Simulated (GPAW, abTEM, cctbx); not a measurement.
## AlN with Sc on a Al site: the scripts behind a bonding study

Short scripts, each with its output. The cell is our own: AlN with Sc on a Al site, neutral, in a cell of 16 atoms, repeated periodically, so this is a dense ordered array of defects; cell and atoms are relaxed.

### 1. Build the all-electron density and subtract free atoms

```text
cell
1.0
     0.000000000    4.477285580    4.477285580
     4.477285580    0.000000000    4.477285580
     4.477285580    4.477285580    0.000000000
Sc Al N
1 7 8
Direct
0.000000000 0.000000000 0.000000000
0.498898040 0.498898040 0.001101960
0.498898040 0.001101960 0.498898040
0.001101960 0.498898040 0.498898040
0.498898040 0.001101960 0.001101960
0.001101960 0.498898040 0.001101960
0.001101960 0.001101960 0.498898040
0.500000000 0.500000000 0.500000000
0.606110080 0.131296640 0.131296640
0.131296640 0.606110080 0.131296640
0.131296640 0.131296640 0.606110080
0.625246340 0.625246340 0.625246340
0.131296640 0.131296640 0.131296640
0.625246340 0.625246340 0.124260980
0.625246340 0.124260980 0.625246340
0.124260980 0.625246340 0.625246340
```

```python
import numpy as np
from ase.io import read
from ase.units import Bohr
from gpaw import GPAW, PW, FermiDirac
from gpaw.calculator import GPAW as OldGPAW
from gpaw.mpi import serial_comm, world
from scipy.special import erfc
from scipy.spatial import cKDTree

atoms = read("cell.vasp")
atoms.calc = GPAW(mode=PW(550), xc="PBE", kpts={"size": (4, 4, 4), "gamma": True},
                 occupations=FermiDirac(0.1), maxiter=120, symmetry={"tolerance": 1e-5}, txt="scf.txt")
atoms.get_potential_energy()
rho = atoms.calc.get_all_electron_density(gridrefinement=2)
moments = atoms.get_magnetic_moments() if atoms.calc.get_number_of_spins() == 2 else np.zeros(len(atoms))
total = atoms.get_magnetic_moment() if moments.any() else 0.0
if world.rank == 0:
    free = OldGPAW(mode=PW(550), xc="PBE", txt=None, communicator=serial_comm)
    neutral = atoms.copy()
    neutral.set_initial_magnetic_moments(None)
    free.initialize(neutral)
    free.set_positions(neutral)
    drho = rho - free.get_all_electron_density(gridrefinement=2)
    # GPAW starts from confined atoms: exchange their smooth part for that of the datasets' free atoms
    h = np.stack(np.meshgrid(*[np.fft.fftfreq(n, 1 / n) for n in drho.shape], indexing="ij"), -1)
    gabs = np.linalg.norm(h @ atoms.cell.reciprocal(), axis=-1)
    tails = np.fft.fftn(free.get_pseudo_density(gridrefinement=2))
    g, form, v0 = np.linspace(0, gabs.max(), 1500), {}, 0
    for e in set(atoms.symbols):
        idx = atoms.symbols.search(e)
        d = free.setups[idx[0]].data
        r, w = d.rgd.r_g * Bohr, d.rgd.r_g**2 * d.rgd.dr_g
        j0 = np.sinc(2 * g[:, None] * r)
        smooth = sum(f * p**2 for f, p in zip(d.f_j, d.phit_jg)) + np.sqrt(4 * np.pi) * d.nct_g
        full = sum(f * p**2 for f, p in zip(d.f_j, d.phi_jg)) + np.sqrt(4 * np.pi) * d.nc_g
        phase = sum(np.exp(-2j * np.pi * h @ s) for s in atoms.get_scaled_positions()[idx])
        tails -= np.interp(gabs, g, j0 @ (smooth * w)) * phase * drho.size / atoms.get_volume()
        form[e] = j0 @ (full * w)
        v0 += 2 * np.pi / 3 * 14.3996 * (full * w * r**2).sum() * len(idx)  # V A^3
    tails *= 0.5 * erfc((gabs - 1.8) / 0.25)  # the tails differ at long wavelengths alone
    drho += np.fft.ifftn(tails).real  # crystal minus superposed spherical free atoms
    np.save("drho.npy", drho)
    dv = atoms.get_volume() / drho.size
    print("grid", drho.shape, " electrons %.3f" % (rho.sum() * dv), " moved by bonding %.3f e" % (abs(drho).sum() * dv / 2))
    pts = np.indices(drho.shape).reshape(3, -1).T / drho.shape @ atoms.cell
    shifts = (np.indices((3, 3, 3)).reshape(3, -1).T - 1) @ atoms.cell
    images = (atoms.positions[None] + shifts[:, None]).reshape(-1, 3)
    dist, idx = cKDTree(images).query(pts, k=4)
    out = drho.ravel()[dist[:, 0] > 0.5]
    print("deformation density beyond 0.5 A of the nuclei: max %.3f, min %.3f e/A^3" % (out.max(), out.min()))
    tie = dist < dist[:, :1] + 1e-4
    q = -np.bincount((idx % len(atoms))[tie], (drho.ravel()[:, None] / tie.sum(1, keepdims=True) * tie)[tie], len(atoms)) * dv
    print("atom        x       y       z   Voronoi charge  moment")
    for a, s, c, m in zip(atoms, atoms.get_scaled_positions(), q, moments):
        print("%-2s%-3d %7.4f %7.4f %7.4f %10.3f %10.2f" % (a.symbol, a.index + 1, *s, c, m))
    np.savez("free.npz", g=g, **form)
    print("mean inner potential of superposed free atoms %.3f V" % (v0 / atoms.get_volume()))
    print("total magnetic moment %.3f muB" % total)
```

```console
$ OMP_NUM_THREADS=1 mpirun -n 4 gpaw python run.py > gpaw.log
```

```text
grid (70, 70, 70)  electrons 168.000  moved by bonding 5.256 e
deformation density beyond 0.5 A of the nuclei: max 0.365, min -0.177 e/A^3
atom        x       y       z   Voronoi charge  moment
Sc1    0.0000  0.0000  0.0000      0.397       0.00
Al2    0.4989  0.4989  0.0011      0.469       0.00
Al3    0.4989  0.0011  0.4989      0.469       0.00
Al4    0.0011  0.4989  0.4989      0.469       0.00
Al5    0.4989  0.0011  0.0011      0.469       0.00
Al6    0.0011  0.4989  0.0011      0.469       0.00
Al7    0.0011  0.0011  0.4989      0.469       0.00
Al8    0.5000  0.5000  0.5000      0.466       0.00
N 9    0.6061  0.1313  0.1313     -0.482       0.00
N 10   0.1313  0.6061  0.1313     -0.482       0.00
N 11   0.1313  0.1313  0.6061     -0.482       0.00
N 12   0.6252  0.6252  0.6252     -0.438       0.00
N 13   0.1313  0.1313  0.1313     -0.482       0.00
N 14   0.6252  0.6252  0.1243     -0.438       0.00
N 15   0.6252  0.1243  0.6252     -0.438       0.00
N 16   0.1243  0.6252  0.6252     -0.438       0.00
mean inner potential of superposed free atoms 18.235 V
total magnetic moment 0.000 muB
```

Time: 36 s on 4 cores of Arm Neoverse V1 (shared host), peak memory 1.2 GiB.

### 2. Fourier-transform the difference

```python
from cctbx import adptbx, crystal, miller, xray
from cctbx.eltbx import tiny_pse
import numpy as np

cs = crystal.symmetry(unit_cell=(8.9546, 8.9546, 8.9546, 90, 90, 90), space_group_symbol='Hall: F -4 2 3')  # F-43m
atoms = [  # label, site, U (iso, or U11 U22 U33 U12 U13 U23 in A^2), occupancy
    ("Sc1", (0, 0, 0), 0.0000, 1),
    ("Al1", (0.25, 0.75, 0.9989), 0.0000, 1),
    ("Al2", (0.5, 0, 0), 0.0000, 1),
    ("N1", (0.1313, 0.8687, 0.8687), 0.0000, 1),
    ("N2", (0.12525, 0.12525, 0.62525), 0.0000, 1),
]
xs = xray.structure(crystal_symmetry=cs)
for label, site, u, occ in atoms:
    u = adptbx.u_cif_as_u_star(cs.unit_cell(), u) if isinstance(u, tuple) else u
    xs.add_scatterer(xray.scatterer(label, site=site, u=u, occupancy=occ))
xs.scattering_type_registry(table="wk1995")
drho = np.load("drho.npy")
T = np.array([[-1, 1, 1], [1, -1, 1], [1, 1, -1]])  # conventional axes in terms of the primitive ones
dF = np.fft.ifftn(drho) * 718.01642  # electrons a conventional cell, indexed by primitive hkl
ms = miller.build_set(cs, anomalous_flag=False, d_min=0.9).sort("resolution")
iam = ms.structure_factors_from_scatterers(xs, algorithm="direct").f_calc()
p1 = xs.expand_to_p1()
z = np.array([tiny_pse.table(sc.scattering_type).atomic_number() for sc in p1.scatterers()])
x = np.array(p1.sites_frac())
free = np.load("free.npz")
print("static structure factors of the conventional cell: F in electrons, V (Mott-Bethe) in volts")
print("   h  k  l      d  |F| table  |F| free   |F| DFT   change   |V| free  |V| DFT  change %")
for h, d, table in list(zip(ms.indices(), ms.d_spacings().data(), iam.data()))[:18]:
    df = dF[tuple(np.rint(np.linalg.solve(T, h)).astype(int))]
    phase = np.exp(2j * np.pi * x @ h)
    f = sum(np.interp(1 / d, free["g"], free[sc.scattering_type]) * p for sc, p in zip(p1.scatterers(), phase))
    fz = (z * phase).sum()
    c = 14.3996 * d * d / (np.pi * cs.unit_cell().volume())
    v0, v1 = abs(fz - f) * c, abs(fz - f - df) * c
    print("%4d%3d%3d %7.4f %9.3f %9.3f %9.3f %8.3f %9.3f %8.3f %8s" % (h + (d, abs(table), abs(f), abs(f + df), abs(f + df) - abs(f), v0, v1, "%.1f" % (100 * (v1 / v0 - 1)) if v0 > 0.02 else "-")))
```

```console
$ python run.py
```

```text
static structure factors of the conventional cell: F in electrons, V (Mott-Bethe) in volts
   h  k  l      d  |F| table  |F| free   |F| DFT   change   |V| free  |V| DFT  change %
   1  1  1  5.1699    25.428    25.522    26.042    0.521     0.491    0.404    -17.8
   0  2  0  4.4773    20.082    20.139    20.020   -0.120     0.338    0.353      4.5
   0  2  2  3.1659    26.534    26.369    26.928    0.559     0.406    0.371     -8.8
   1  3  1  2.6999    24.098    23.926    23.967    0.040     0.337    0.335     -0.6
   2  2  2  2.5850   353.376   353.232   359.551    6.318     6.297    6.006     -4.6
   0  4  0  2.2387   171.147   171.393   162.296   -9.098     1.727    2.018     16.9
   1  3  3  2.0543    26.260    26.196    26.478    0.282     0.391    0.383     -1.9
   0  4  2  2.0023    26.075    26.026    26.169    0.143     0.387    0.383     -0.9
   2  4  2  1.8279    21.406    21.417    21.392   -0.025     0.320    0.320     -0.1
   3  3  3  1.7233    12.170    12.217    12.076   -0.142     0.134    0.137      2.6
   1  5  1  1.7233    23.853    23.900    23.769   -0.131     0.361    0.363      0.6
   0  4  4  1.5830   360.126   359.645   360.513    0.867     4.950    4.937     -0.3
   1  5  3  1.5136    14.201    14.310    14.374    0.064     0.173    0.172     -0.6
   2  4  4  1.4924    12.809    12.924    13.104    0.180     0.147    0.145     -1.6
   0  6  0  1.4924    27.633    27.765    27.485   -0.280     0.449    0.453      0.9
   0  6  2  1.4158    14.829    14.969    14.806   -0.163     0.193    0.195      1.1
   3  5  3  1.3656    15.571    15.726    15.822    0.096     0.211    0.211     -0.3
   2  6  2  1.3500   255.200   254.691   253.709   -0.982     2.895    2.911      0.6
```

Time: 0.55 s on 1 core of Arm Neoverse V1 (shared host), peak memory 0.08 GiB.

### 3. Propagate a plane wave with and without the bonding term

```python
import abtem
import numpy as np
from ase.build import make_supercell
from ase.io import read

abtem.config.set({"dask.lazy": False, "fft": "fftw", "diagnostics.progress_bar": False})
M = [[-1, 1, -1], [-1, 1, 1], [1, 1, -1]]  # rows: x, y and beam direction in the primitive cell's axes
unit = make_supercell(read("cell.vasp"), M)
unit.set_cell(list(unit.cell.lengths()) + [90, 90, 90], scale_atoms=True)
unit.positions[:, 2] += 0.5597  # keeps atomic planes off the slice boundaries
unit.wrap()
slab = unit * (1, 1, 66)
print(slab.get_chemical_formula(), "| box %.2f x %.2f x %.2f A" % tuple(slab.cell.lengths()))

# change of the potential by bonding, from the DFT deformation density (Poisson's equation term by term)
drho = np.load("drho.npy")
prim = read("cell.vasp")
h = np.stack(np.meshgrid(*[np.fft.fftfreq(n, 1 / n) for n in drho.shape], indexing="ij"), -1).reshape(-1, 3).astype(int)
g2 = ((h @ prim.cell.reciprocal()) ** 2).sum(1)
keep = (g2 > 0) & (g2 < 2.5**2)
shape = (256, 256, 56)
vg = np.zeros(shape, complex)
hm = h[keep] @ np.array(M).T
move = np.exp(-2j * np.pi * hm[:, 2] * (0.5597 / unit.cell[2, 2] - 0.5 / shape[2]))  # the same shift, sampled at mid-points
vg[tuple(hm.T % np.array(shape)[:, None])] = -14.3996 / np.pi * (np.fft.fftn(drho).ravel() / drho.size)[keep] / g2[keep] * move
dV = np.fft.ifftn(vg).real * vg.size
dV = dV.reshape(256, 256, 8, 7).mean(3) * unit.cell[2, 2] / 8  # V A, projected in each slice
dV = np.tile(dV.transpose(2, 0, 1), (66, 1, 1))


def build(atoms):
    p = abtem.Potential(atoms, gpts=(256, 256), slice_thickness=[slab.cell[2, 2] / 528] * 528,
                        parametrization="lobato", projection="infinite", exit_planes=48).build()
    p.array[:] += BONDING * dV
    return p


def potentials():
    yield build(slab)  # atoms at rest


for label, BONDING in (("IAM", 0.0), ("DFT", 1.0)):
    print("=====", label)
    potential = build(slab)
    print("grid", potential.gpts, "slices", potential.num_slices)
    thickness = potential.exit_thicknesses
    wave = abtem.PlaneWave(energy=200000)
    dp = np.mean([wave.multislice(p).diffraction_patterns(max_angle="valid").array for p in potentials()], axis=0)
    hkl = [(0, 0, 0), (2, 0, 0), (2, 2, 0)]
    nx, ny = dp.shape[-2:]
    print("intensity of each beam, fraction of the incident wave")
    print("  t (A)" + "".join("%9s" % " ".join(map(str, h)) for h in hkl) + "  diffuse    total")
    grid = np.zeros((nx, ny), bool)
    grid[nx // 2 % 1::1, ny // 2 % 1::1] = True
    for t, a in list(zip(thickness, dp))[1:]:
        idx = [np.rint(np.array(M) @ np.linalg.solve([[-1, 1, 1], [1, -1, 1], [1, 1, -1]], h)).astype(int) for h in hkl]
        print("%7.1f" % t + "".join("%9.5f" % a[nx // 2 + i[0] * 1, ny // 2 + i[1] * 1] for i in idx) + "%9.4f%9.4f" % (a[~grid].sum(), a.sum()))
```

```console
$ python run.py
```

```text
Al1848N2112Sc264 | box 8.95 x 8.95 x 591.00 A
===== IAM
grid (256, 256) slices 528
intensity of each beam, fraction of the incident wave
  t (A)    0 0 0    2 0 0    2 2 0  diffuse    total
   53.7  0.77770  0.00038  0.00038   0.0000   0.9993
  107.5  0.46783  0.00434  0.00298   0.0000   0.9974
  161.2  0.36667  0.01584  0.00863   0.0000   0.9956
  214.9  0.29665  0.02967  0.01349   0.0000   0.9945
  268.6  0.12048  0.03631  0.01981   0.0000   0.9931
  322.4  0.02169  0.03887  0.03017   0.0000   0.9916
  376.1  0.06900  0.04855  0.03266   0.0000   0.9902
  429.8  0.12796  0.05717  0.02628   0.0000   0.9888
  483.5  0.13453  0.05159  0.02369   0.0000   0.9875
  537.3  0.18432  0.03370  0.01890   0.0000   0.9860
  591.0  0.42496  0.01913  0.00799   0.0000   0.9837
===== DFT
grid (256, 256) slices 528
intensity of each beam, fraction of the incident wave
  t (A)    0 0 0    2 0 0    2 2 0  diffuse    total
   53.7  0.77174  0.00040  0.00034   0.0000   0.9992
  107.5  0.44347  0.00453  0.00281   0.0000   0.9973
  161.2  0.31074  0.01640  0.00813   0.0000   0.9955
  214.9  0.21642  0.03022  0.01296   0.0000   0.9943
  268.6  0.06087  0.03610  0.01974   0.0000   0.9929
  322.4  0.01350  0.03819  0.02930   0.0000   0.9915
  376.1  0.09566  0.04681  0.03019   0.0000   0.9902
  429.8  0.16233  0.05186  0.02423   0.0000   0.9888
  483.5  0.18452  0.04242  0.02239   0.0000   0.9875
  537.3  0.28192  0.02495  0.01723   0.0000   0.9860
  591.0  0.55914  0.01437  0.00811   0.0000   0.9841
```

Time: 18 s.

### 4. Rock the beam across one reflection

```python
import abtem
import numpy as np
from ase.build import make_supercell
from ase.io import read

abtem.config.set({"dask.lazy": False, "fft": "fftw", "diagnostics.progress_bar": False})
M = [[-1, 1, -1], [-1, 1, 1], [1, 1, -1]]  # rows: x, y and beam direction in the primitive cell's axes
unit = make_supercell(read("cell.vasp"), M)
unit.set_cell(list(unit.cell.lengths()) + [90, 90, 90], scale_atoms=True)
unit.positions[:, 2] += 1.7023  # keeps atomic planes off the slice boundaries
unit.wrap()
slab = unit * (1, 1, 100)
print(slab.get_chemical_formula(), "| box %.2f x %.2f x %.2f A" % tuple(slab.cell.lengths()))

# change of the potential by bonding, from the DFT deformation density (Poisson's equation term by term)
drho = np.load("drho.npy")
prim = read("cell.vasp")
h = np.stack(np.meshgrid(*[np.fft.fftfreq(n, 1 / n) for n in drho.shape], indexing="ij"), -1).reshape(-1, 3).astype(int)
g2 = ((h @ prim.cell.reciprocal()) ** 2).sum(1)
keep = (g2 > 0) & (g2 < 2.5**2)
shape = (199, 199, 52)
vg = np.zeros(shape, complex)
hm = h[keep] @ np.array(M).T
move = np.exp(-2j * np.pi * hm[:, 2] * (1.7023 / unit.cell[2, 2] - 0.5 / shape[2]))  # the same shift, sampled at mid-points
vg[tuple(hm.T % np.array(shape)[:, None])] = -14.3996 / np.pi * (np.fft.fftn(drho).ravel() / drho.size)[keep] / g2[keep] * move
dV = np.fft.ifftn(vg).real * vg.size
dV = dV.reshape(199, 199, 4, 13).mean(3) * unit.cell[2, 2] / 4  # V A, projected in each slice
dV = np.tile(dV.transpose(2, 0, 1), (100, 1, 1))


def build(atoms):
    p = abtem.Potential(atoms, gpts=(199, 199), slice_thickness=[slab.cell[2, 2] / 400] * 400,
                        parametrization="lobato", projection="infinite", exit_planes=100).build()
    p.array[:] += BONDING * dV
    return p


def potentials():
    yield build(slab)  # atoms at rest


for label, BONDING in (("IAM", 0.0), ("DFT", 1.0)):
    print("=====", label)
    potential = build(slab)
    print("grid", potential.gpts, "slices", potential.num_slices)
    thickness = potential.exit_thicknesses
    h = np.array(M) @ np.linalg.solve(np.array([[-1, 1, 1], [1, -1, 1], [1, 1, -1]]), [2, 0, 0])
    ix, iy = round(h[0]) * 1, round(h[1]) * 1
    gxy = h[:2] / unit.cell.lengths()[:2]
    along = gxy / np.hypot(*gxy)
    across = np.array([-along[1], along[0]])
    bragg = 500 * abtem.PlaneWave(energy=200000).wavelength * np.hypot(*gxy)
    print("Bragg angle %.3f mrad; beam tilted 46 mrad off the zone axis across the row" % bragg)
    print("dark-field intensity of 2 0 0 against tilt along the row, in Bragg angles")
    print("  t (A)" + "".join("%8.2f" % s for s in [0.2, 0.4, 0.6, 0.8, 1.0, 1.2, 1.4, 1.6, 1.8, 2.0, 2.2, 2.4, 2.6]))
    rows = []
    row = [(n * ix, n * iy) for n in range(-8, 9)]
    for s in [0.2, 0.4, 0.6, 0.8, 1.0, 1.2, 1.4, 1.6, 1.8, 2.0, 2.2, 2.4, 2.6]:
        tilt = -s * bragg * along + 46 * across
        dp = abtem.PlaneWave(energy=200000, tilt=tuple(tilt)).multislice(potential).diffraction_patterns(max_angle="valid").array
        rows.append(dp[:, dp.shape[1] // 2 + ix, dp.shape[2] // 2 + iy])
        if s == 1.0:
            cx, cy = dp.shape[1] // 2, dp.shape[2] // 2
            share = sum(dp[:, cx + i, cy + j] for i, j in row if abs(i) < cx and abs(j) < cy) / dp.sum(axis=(1, 2))
            total = dp.sum(axis=(1, 2))
    for t, a in list(zip(thickness, np.array(rows).T))[1:]:
        print("%7.1f" % t + "".join("%8.4f" % v for v in a))
    print("at the Bragg tilt, share in the row:", share[1:].round(3).tolist(), "total:", total[1:].round(3).tolist())
```

```console
$ python run.py
```

```text
Al2800N3200Sc400 | box 8.95 x 8.95 x 895.46 A
===== IAM
grid (199, 199) slices 400
Bragg angle 2.801 mrad; beam tilted 46 mrad off the zone axis across the row
dark-field intensity of 2 0 0 against tilt along the row, in Bragg angles
  t (A)    0.20    0.40    0.60    0.80    1.00    1.20    1.40    1.60    1.80    2.00    2.20    2.40    2.60
  223.9  0.0044  0.0048  0.0052  0.0055  0.0056  0.0055  0.0052  0.0048  0.0044  0.0040  0.0037  0.0035  0.0034
  447.7  0.0180  0.0188  0.0212  0.0282  0.0333  0.0287  0.0214  0.0188  0.0179  0.0154  0.0124  0.0103  0.0076
  671.6  0.0356  0.0406  0.0351  0.0503  0.0756  0.0514  0.0358  0.0410  0.0358  0.0257  0.0157  0.0077  0.0030
  895.5  0.0545  0.0668  0.0517  0.0556  0.1179  0.0563  0.0530  0.0678  0.0546  0.0350  0.0181  0.0071  0.0022
at the Bragg tilt, share in the row: [0.8989999890327454, 0.7329999804496765, 0.6359999775886536, 0.7229999899864197] total: [0.9990000128746033, 0.9959999918937683, 0.9919999837875366, 0.9869999885559082]
===== DFT
grid (199, 199) slices 400
Bragg angle 2.801 mrad; beam tilted 46 mrad off the zone axis across the row
dark-field intensity of 2 0 0 against tilt along the row, in Bragg angles
  t (A)    0.20    0.40    0.60    0.80    1.00    1.20    1.40    1.60    1.80    2.00    2.20    2.40    2.60
  223.9  0.0051  0.0055  0.0060  0.0063  0.0065  0.0064  0.0060  0.0056  0.0051  0.0046  0.0043  0.0040  0.0038
  447.7  0.0210  0.0222  0.0251  0.0330  0.0387  0.0336  0.0254  0.0222  0.0209  0.0178  0.0142  0.0115  0.0084
  671.6  0.0422  0.0478  0.0418  0.0579  0.0842  0.0591  0.0426  0.0482  0.0424  0.0306  0.0186  0.0087  0.0029
  895.5  0.0645  0.0786  0.0601  0.0637  0.1269  0.0644  0.0615  0.0796  0.0646  0.0425  0.0235  0.0111  0.0048
at the Bragg tilt, share in the row: [0.8989999890327454, 0.7350000143051147, 0.6499999761581421, 0.7450000047683716] total: [0.9990000128746033, 0.9959999918937683, 0.9919999837875366, 0.9869999885559082]
```

Time: 1.9 min.

[Outputs are excerpts: Python notices, other lines and further rows are left out; steps that failed or that the build refused (PBEsol, TPSS) are not shown.]

[Logs are printed without paths, hosts, clocks, repeated set-up lines and the standing remarks that a program may print on its own settings, such as how far it seeks lower states.]
